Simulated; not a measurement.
MgSe: one structure

```
CELL_PARAMETERS angstrom
      3.77858     0.00000     0.00000
     -1.88929     3.27235     0.00000
      0.00000     0.00000     3.46740
ATOMIC_POSITIONS crystal
  Mg 0.00000 0.00000 0.00000
  Se 0.66667 0.33333 0.50000
```

Question: Give it as an XYZ file.

Answer: 
```xyz
2
Lattice="3.7786 0.0000 0.0000 -1.8893 3.2724 0.0000 0.0000 0.0000 3.4674" Properties=species:S:1:pos:R:3 pbc="T T T"
Mg     0.0000     0.0000     0.0000
Se     1.8893     1.0908     1.7337
```

Cell and atoms are relaxed ones (r2SCAN, not spin-polarised, no dispersion term). These elements were put into this structure type; it need not be a real phase. (spglib and pymatgen; tolerance 0.01 Å.)
